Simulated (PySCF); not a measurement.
Gas-phase reaction: 4 SiH3 + 3 C4H8 (isobutene) = 4 (CH3)3Si

Energies from PySCF, thermal terms from the rigid-rotor harmonic-oscillator model, ideal gas at 1 bar. † marks an energy on the PBE0/def2-TZVP geometry and frequencies; other levels use their own. MP2 freezes the core. 6-31G* has spherical d functions here. Open shells (unrestricted): SiH3 (multiplicity 2), (CH3)3Si (multiplicity 2); the rest are closed-shell singlets. B3LYP is the form with VWN-RPA correlation. (CH3)3Si: computed as isolated molecules; such fragments, hydroxides, amides, oligomers or adducts are transient or little studied in the gas. MP2 isn't extrapolated to the basis-set limit; its ΔH°(298 K) is -542.1 kJ in def2-SVP and -651.7 kJ in def2-TZVPP. The harmonic model lacks anharmonicity and excited electronic states, which grow with temperature; levels with a mode under 35 cm⁻¹ are left out. Internal rotation in C4H8 (isobutene), (CH3)3Si is treated as a harmonic vibration of one conformer, which makes the entropy rough.

ΔH° and ΔS° at 298 K: B3LYP/6-31G* -533 kJ, -382 J/K; HF/def2-TZVP† -496 kJ, -387 J/K; MP2/def2-SVP† -542 kJ, -387 J/K; r2SCAN/def2-TZVP† -662 kJ, -387 J/K; ωB97X-V/def2-TZVP† -643 kJ, -387 J/K.

**Question.** With the heat capacities included, give log10 K (1 bar) at 600, 800, 1000, 1600, 2500 K from B3LYP/6-31G*, HF/def2-TZVP†, MP2/def2-SVP†, r2SCAN/def2-TZVP†, ωB97X-V/def2-TZVP†.

**Answer.** 
| T (K) | B3LYP/6-31G* | HF/def2-TZVP† | MP2/def2-SVP† | r2SCAN/def2-TZVP† | ωB97X-V/def2-TZVP† |
|---|---|---|---|---|---|
| 600 | 26.9 | 23.4 | 27.4 | 37.8 | 36.1 |
| 800 | 15.6 | 12.9 | 15.9 | 23.7 | 22.5 |
| 1000 | 8.9 | 6.7 | 9.1 | 15.4 | 14.4 |
| 1600 | -1.0 | -2.4 | -0.9 | 3.1 | 2.4 |
| 2500 | -6.6 | -7.5 | -6.6 | -4.1 | -4.5 |
